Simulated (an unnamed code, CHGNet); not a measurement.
C (diamond structure), cut as (110) film, 9 layers, monohydride, biaxial strain -4 %

The machine-learned potential CHGNet 0.3.0 relaxed the atoms in the cell cut from the PBE crystal; PBE (unnamed code, plane waves, PAW) relaxed them on. Spin-orbit coupling is left out.

| quantity | PBE | CHGNet |
|---|---|---|
| energy over the references, each level relaxed by itself | 0.032 eV/atom | -0.005 eV/atom |

Problem. How far does the machine-learned geometry lie from the PBE one?

Solution. The atoms moved by 0.063 Å root mean square and 0.093 Å at most. On the PBE geometry, where PBE's forces have fallen to 0.001 eV/Å root mean square, CHGNet's differ from them by 0.131 eV/Å.
